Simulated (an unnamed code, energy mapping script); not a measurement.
# MnAgO2 in the delafossite structure: J from the energies of magnetic orders

Wanted: the magnetic order of MnAgO2 in the delafossite structure, its couplings and an estimate of its ordering temperature, by r²SCAN0.

Calculated with the unnamed code; r²SCAN0; plane waves, collinear spin, no spin–orbit coupling.

## 1. Starting point

Symmetry: R-3m, No. 166, trigonal system. The conventional cell has a = 3.091 Å, b = 3.091 Å, c = 18.548 Å, α = 90.00°, β = 90.00°, γ = 120.00°. Ag has 2 O at 2.09 Å nearest. Mn has 6 O at 2.05 Å nearest. Nearest to O lie 3 Mn at 2.05 Å and 1 Ag at 2.09 Å. delafossite prototype, lattice guessed from radii. Farther neighbours and most contacts between anions are not listed.

This cell was built for the study (delafossite prototype, lattice guessed from radii), not taken from an experiment; the compound need not form in this structure.

The cell was relaxed beforehand in the unnamed code under PBE with U = 3.2 eV on Mn d, ortho-atomic projectors, D3(BJ) dispersion, from parallel moments.

A hybrid functional removes part of the self-interaction of all shells with no element-specific parameter, at many times the cost.

## 2. Run 1 (parallel; cell A, 8 atoms)

The parallel order is the zero of energy for this cell and mesh.

Input file input.yaml:

```yaml
crystal:
  lattice:
    - [-1.545319904, 2.676572586, 7.303e-06]
    - [-4.635959712, -2.676572586, -7.303e-06]
    - [1.545319904, 0.892173993, 6.18259472]
  atoms:
    - { symbol: Ag, position: [0.5, 0.5, 0.0] }
    - { symbol: Ag, position: [0.0, 0.0, 0.0] }
    - { symbol: Mn, position: [0.5, 0.0, 0.5], spin: 4.5 }
    - { symbol: Mn, position: [0.0, 0.5, 0.5], spin: 4.5 }
    - { symbol: O, position: [0.5, 0.612474312, 0.337422936] }
    - { symbol: O, position: [0.0, 0.112474312, 0.337422936] }
    - { symbol: O, position: [0.5, 0.387525688, 0.662577064] }
    - { symbol: O, position: [0.0, 0.887525688, 0.662577064] }
magnetization:
  spin_polarized: true
kpoints:
  mp_grid: { grid: [7, 5, 4] }
hamiltonian:
  xc: r2scan0
scf:
  occupations: { method: fermi_dirac, width: 0.05 }
output:
  eigenvalues: true
```

On the command line:

```console
$ dft run input.yaml --threads 4 --pin off --max-ram 8192MiB --backend cpu --events-out ev --progress --plain --runs-dir out
```

Numbers of over 12 decimals in the logs are rounded to 6 here.

The log of the run:

```text
Engine: dft, aarch64-unknown-linux-gnu
Pseudopotentials: kind: paw
Pseudopotential: Ag, paw, valence charge 19, recommended cutoff 500 eV (meta_gga), Ag.paw
Pseudopotential: Mn, paw, valence charge 15, recommended cutoff 500 eV (meta_gga), Mn.paw
Pseudopotential: O, paw, valence charge 6, recommended cutoff 500 eV (meta_gga), O.paw
Functional definition: r2SCAN0
  parameter a = 0.25
  parameter k0 = 0.174
  parameter k1 = 0.065
  parameter a1 = 4.9479
  exchange = (1 - a)*r2scan_x(k0 = k0, k1 = k1, a1 = a1) + a*exact_x
  correlation = r2scan_c
Crystal: 8 atoms, lattice volume = 102.289 Å³
Basis set: ecut = 500 eV, 2585 PW (Γ), exchange–correlation on 96×160×192 points (64 copies of the dense FFT grid, shifted against one another)
Bands: 61, of which v1, the nominal top of the filled ones, is band 46 counted from 1 (45 counted from 0)
Symmetry: 8 space group operations
Space group: R-3m (ITA 166), of the structure as read, at distance tolerance 4.7e-5 Å
Magnetic group: BNS 166.97 (UNI 1327), of the structure as read, at distance tolerance 4.7e-5 Å
k-points: 44 of 140
Non-local potential: Ag, projectors of the file, l = 0: 3, l = 1: 2, l = 2: 2, l = 3: 1
Non-local potential: Mn, projectors of the file, l = 0: 3, l = 1: 2, l = 2: 3, l = 3: 1
Non-local potential: O, projectors of the file, l = 0: 2, l = 1: 2, l = 2: 1
PAW form: soft (Blöchl's): semilocal exchange-correlation on the pseudo side does not see the compensation charge
PAW frozen core: Ag, regenerated for the run's functional, and the local potential with it (the file was generated under x = pbe(κ = 0.804, μ = 0.219515), c = pbe(β = 0.066725))
PAW frozen core: Mn, regenerated for the run's functional, and the local potential with it (the file was generated under x = pbe(κ = 0.804, μ = 0.219515), c = pbe(β = 0.066725))
PAW frozen core: O, regenerated for the run's functional, and the local potential with it (the file was generated under x = pbe(κ = 0.804, μ = 0.219515), c = pbe(β = 0.066725))
PAW one-centre angular grid: Ag, 590 points (default); XC on 160 Gauss nodes
PAW one-centre angular grid: Mn, 590 points (default); XC on 160 Gauss nodes
PAW one-centre angular grid: O, 302 points (default); XC on 160 Gauss nodes
Initial density: superposition of atomic densities (chi_scale 0.1, normalization cell, long waves kept (reshape's long-wave potential 0.43 eV rms))
Starting moments: Σ|m| = 9 μB on 2 of 8 sites
Initial wavefunctions: pseudopotential atomic-orbital guess
Functional: x = r2scan, c = r2scan; τ floored in thin density (d = 2e-4 eV/Å³), warm-up for x = 0.75 r2scan + 0.25 exact, c = r2scan; τ floored in thin density (d = 2e-4 eV/Å³)
iter 1 solved again at ethr=1.73e-2 eV; its pass at ethr=1.00e-1 eV (dr2=1.59e1 eV) is discarded
[...]
SCF 1 converged in 18 iterations: F = -25290.766006 eV  dr2 = 5.74e-10
[...]
Starting moments: Σ|m| = 9 μB on 2 of 8 sites; this step starts from the density that it was given
[...]
Functional: x = 0.75 r2scan + 0.25 exact, c = r2scan; τ floored in thin density (d = 2e-4 eV/Å³)
Frozen-core exchange: fock
[...]
spin=Collinear: Kerker preconditioning applied to the charge; magnetization (m = ρ↑ − ρ↓) channel mixes plain (no charge-response kernel on spin).
[...]
SCF 2 converged in 10 iterations: F = -25284.123864 eV  dr2 = 1.40e-8
[...]
hybrid outer 1: dexx = +9.510e-2 eV, tail = 1.02e-1 eV
Frozen-core exchange: fock
[...]
SCF 3 converged in 7 iterations: F = -25284.245892 eV  dr2 = 1.44e-8
hybrid outer 2: dexx = +1.157e-2 eV, tail = 1.49e-2 eV, magnetization grown 1.0103 times (not accepted), Δε = 3.33e-1 eV (about 2.09e-1 eV left of the loop's levels)
Frozen-core exchange: fock
[...]
SCF 4 converged in 5 iterations: F = -25284.261663 eV  dr2 = 2.04e-8
hybrid outer 3: dexx = +1.843e-3 eV, tail = 2.46e-3 eV, magnetization grown 1.0034 times (not accepted), Δε = 1.84e-1 eV (about 1.19e-1 eV left of the loop's levels)
Frozen-core exchange: fock
[...]
SCF 5 stopped early in 3 iterations: F = -25284.264816 eV  dr2 = 9.43e-5
hybrid outer 4: dexx = +7.945e-4 eV, tail = 1.64e-3 eV, Δε = 1.38e-1 eV (about 9.04e-2 eV left of the loop's levels)
Frozen-core exchange: fock
[...]
SCF 6 converged in 23 iterations: F = -25284.269933 eV  dr2 = 4.55e-8
hybrid outer 5: dexx = +4.368e-2 eV, tail = 1.50e-2 eV, Δε = 2.95e-1 eV (about 5.24e-1 eV left of the loop's levels)
Frozen-core exchange: fock
[...]
SCF 7 converged in 5 iterations: F = -25284.272356 eV  dr2 = 1.30e-9
hybrid outer 6: dexx = +1.407e-3 eV, tail = 2.32e-2 eV, Δε = 1.18e-1 eV (about 1.14e0 eV left of the loop's levels)
Frozen-core exchange: fock
[...]
SCF 8 converged in 5 iterations: F = -25284.275282 eV  dr2 = 2.74e-9
hybrid outer 7: dexx = +1.662e-3 eV, tail = inf eV, first dr2_mag = 2.61e-4 eV (risen), Δε = 8.27e-2 eV (about 7.79e-1 eV left of the loop's levels)
Frozen-core exchange: fock
[...]
SCF 9 converged in 5 iterations: F = -25284.278890 eV  dr2 = 3.76e-9
hybrid outer 8: dexx = +2.459e-3 eV, tail = inf eV, first dr2_mag = 3.70e-4 eV (risen), Δε = 1.09e-1 eV (about 2.16e1 eV left of the loop's levels)
Frozen-core exchange: fock
[...]
SCF 10 converged in 5 iterations: F = -25284.284441 eV  dr2 = 2.07e-8
hybrid outer 9: dexx = +3.722e-3 eV, tail = inf eV, first dr2_mag = 5.12e-4 eV (risen), Δε = 7.96e-2 eV (about 1.58e1 eV left of the loop's levels)
Frozen-core exchange: fock
[...]
spin=Collinear: Kerker preconditioning applied to the charge; magnetization (m = ρ↑ − ρ↓) channel mixes plain (no charge-response kernel on spin).
[...]
SCF 11 converged in 5 iterations: F = -25284.291937 eV  dr2 = 1.63e-8
hybrid outer 10: dexx = +4.478e-3 eV, tail = 8.17e-1 eV, first dr2_mag = 6.95e-4 eV (risen), Δε = 1.17e-1 eV (about 2.32e1 eV left of the loop's levels)
Frozen-core exchange: fock
[...]
spin=Collinear: Kerker preconditioning applied to the charge; magnetization (m = ρ↑ − ρ↓) channel mixes plain (no charge-response kernel on spin).
[...]
SCF 12 converged in 6 iterations: F = -25284.329598 eV  dr2 = 7.24e-8
```

It took 28 min on 4 threads of Arm Neoverse N1, shared host; peak memory 6.8 GiB.

The run was stopped unfinished when the time set aside for it ran out, so what it printed is not taken as a result.

## 3. From energies to couplings

Each energy difference is a sum of couplings weighted by the pairs that the order reverses. A few near shells are fitted to the differences by least squares. Energies are those extrapolated to zero occupation width, not the free energies F.

No pair of orders in one cell converged with its signs kept, so no coupling can be fitted.

## 4. Outcome

```json
{"couplings": "not obtained"}
```

What this shows: The runs did not converge or finish, so there are no energies to compare.

[Logs and program files are shortened in this print: banners, set-up blocks, solver, clock and traceback lines can be left out without a mark of their own.]

[Logs are printed without paths, hosts, clocks, repeated set-up lines and the standing remarks that a program may print on its own settings, such as how far it seeks lower states.]

[Hosts, paths, dates, database ids (printed as entryN), source tags and the programs' standing remarks are cut or masked in the printed files.]

[Where a cell is said to come from a database of computed structures, the database is the Materials Project.]
